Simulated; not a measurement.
## A computed optical spectrum

Method: PBE, independent particles, without spin-orbit coupling, line width 0.2 eV (Gaussian); metals get a typed carrier damping. The response is along the first axis of the cell.

E (eV), Im ε and a bar:
```
     0.00       0.00 
     0.50       0.00 
     1.00       0.00 
     1.50       0.00 
     2.00       0.59 ##
     2.50       2.57 ########
     3.00       4.12 #############
     3.50       6.43 #####################
     4.00       9.25 ##############################
     4.50       6.30 ####################
     5.00       3.61 ############
     5.50       2.76 #########
     6.00       2.58 ########
     6.50       3.98 #############
     7.00       4.49 ###############
     7.50       3.71 ############
     8.00       3.91 #############
     8.50       5.03 ################
     9.00       4.91 ################
     9.50       4.14 #############
    10.00       4.67 ###############
```

Q: Which of these systems gave the spectrum?
A. BaTiO3 (P4/mmm)
B. TiAg2P2 (P-3m1)
C. HfO2 (Fm-3m)
D. BaHF (P4/nmm)

A: A. BaTiO3 (P4/mmm): least direct gap 1.91 eV, ε∞ = 6.85 along the first axis, strongest peak along the first axis at 4.13 eV. The others: TiAg2P2 (P-3m1), a metal, with a Drude term, main peak of the conductivity above 1 eV at 2.54 eV; BaHF (P4/nmm), least direct gap 3.31 eV, ε∞ = 3.40 along the first axis, strongest peak along the first axis at 8.33 eV; HfO2 (Fm-3m), least direct gap 3.72 eV, ε∞ = 5.49 along the first axis, strongest peak along the first axis at 9.07 eV.

Note: cells built here by substitution need not match a known phase.

Measured cost of this study's runs, whether or not they are used above (PBE, cutoff 420 eV), on shared hosts:

| run | formula | atoms | k-mesh | dense mesh | hardware | wall time |
| --- | --- | --- | --- | --- | --- | --- |
| SCF and bands | BaTiO3 | 5 | 6×6×6 | – | 4 threads of Arm Neoverse V2 | 1.8 s |
| SCF and optical response | BaTiO3 | 5 | 6×6×6 | 8×8×8 | 4 threads of Arm Neoverse V2 | 22 s |
| cell relaxation | TiAg2P2 | 5 | 7×7×4 | – | 4 threads of Intel Xeon Platinum 8488C (Sapphire Rapids) | 8.8 s |
| SCF and bands | TiAg2P2 | 5 | 7×7×4 | – | 4 threads of Intel Xeon Platinum 8488C (Sapphire Rapids) | 1.8 s |
| SCF and optical response | TiAg2P2 | 5 | 9×9×5 | 12×12×6 | 4 threads of Intel Xeon Platinum 8488C (Sapphire Rapids) | 6.3 min |
| cell relaxation | BaHF | 6 | 6×6×4 | – | 2 threads of AMD EPYC 7R43 (Zen 3) | 15 s |
| SCF and bands | BaHF | 6 | 6×6×4 | – | 2 threads of AMD EPYC 7R43 (Zen 3) | 4.1 s |
| SCF and optical response | BaHF | 6 | 6×6×4 | 6×6×4 | 2 threads of AMD EPYC 7R43 (Zen 3) | 54 s |
| SCF and bands | HfO2 | 3 | 8×8×8 | – | 4 threads of Intel Xeon Platinum 8488C (Sapphire Rapids) | 0.68 s |
| SCF and optical response | HfO2 | 3 | 8×8×8 | 12×12×12 | 4 threads of Intel Xeon Platinum 8488C (Sapphire Rapids) | 5.7 s |

[Logs are printed without paths, hosts, clocks, repeated set-up lines and the standing remarks that a program may print on its own settings, such as how far it seeks lower states.]
